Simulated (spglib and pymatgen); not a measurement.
```cif
data_O16Sb4Tb4
_chemical_formula_sum 'Tb4 Sb4 O16'
_space_group_name_H-M_alt 'P 1'
_space_group_IT_number 1
_cell_length_a 5.36618
_cell_length_b 7.49752
_cell_length_c 7.59543
_cell_angle_alpha 80.913
_cell_angle_beta 88.183
_cell_angle_gamma 89.690
loop_
_space_group_symop_operation_xyz
  'x, y, z'
loop_
_atom_site_label
_atom_site_type_symbol
_atom_site_fract_x
_atom_site_fract_y
_atom_site_fract_z
_atom_site_occupancy
Tb1 Tb 0.73460 0.61050 0.13420 1
Tb2 Tb 0.26540 0.38950 0.86580 1
Tb3 Tb 0.78590 0.10600 0.15710 1
Tb4 Tb 0.21410 0.89400 0.84290 1
Sb1 Sb 0.76210 0.19590 0.66360 1
Sb2 Sb 0.23790 0.80410 0.33640 1
Sb3 Sb 0.27570 0.30680 0.33650 1
Sb4 Sb 0.72430 0.69320 0.66350 1
O1 O 0.91240 0.69270 0.43600 1
O2 O 0.08760 0.30730 0.56400 1
O3 O 0.38510 0.55920 0.32870 1
O4 O 0.61490 0.44080 0.67130 1
O5 O 0.13260 0.06010 0.33190 1
O6 O 0.86740 0.93990 0.66810 1
O7 O 0.59740 0.19640 0.43350 1
O8 O 0.40260 0.80360 0.56650 1
O9 O 0.96150 0.17360 0.88430 1
O10 O 0.03850 0.82640 0.11570 1
O11 O 0.49160 0.32450 0.11370 1
O12 O 0.50840 0.67550 0.88630 1
O13 O 0.52690 0.87650 0.18400 1
O14 O 0.47310 0.12350 0.81600 1
O15 O 0.01080 0.38010 0.16940 1
O16 O 0.98920 0.61990 0.83060 1
```

**Question.** Determine the space group and list the independent atoms.

**Answer.** Triclinic, point group -1, Pearson symbol aP24; the primitive cell holds 24 atoms. Sites, in one of the equivalent choices of origin:

Space group P-1 (No. 2); a = 5.366 Å, b = 7.498 Å, c = 7.595 Å, α = 80.91°, β = 88.18°, γ = 89.69°

| atom | site | symmetry | x | y | z |
|---|---|---|---|---|---|
| Tb | 2i | 1 | 0.7346 | 0.6105 | 0.1342 |
| Tb | 2i | 1 | 0.7859 | 0.1060 | 0.1571 |
| Sb | 2i | 1 | 0.2379 | 0.8041 | 0.3364 |
| Sb | 2i | 1 | 0.2757 | 0.3068 | 0.3365 |
| O | 2i | 1 | 0.0876 | 0.3073 | 0.5640 |
| O | 2i | 1 | 0.3851 | 0.5592 | 0.3287 |
| O | 2i | 1 | 0.1326 | 0.0601 | 0.3319 |
| O | 2i | 1 | 0.5974 | 0.1964 | 0.4335 |
| O | 2i | 1 | 0.0385 | 0.8264 | 0.1157 |
| O | 2i | 1 | 0.4916 | 0.3245 | 0.1137 |
| O | 2i | 1 | 0.4731 | 0.1235 | 0.8160 |
| O | 2i | 1 | 0.0108 | 0.3801 | 0.1694 |

The structure is the DFT-relaxed one (GGA, GGA+U or r2SCAN) of Materials Project entry mp-1208460. Analysis: spglib and pymatgen, 0.01 Å.
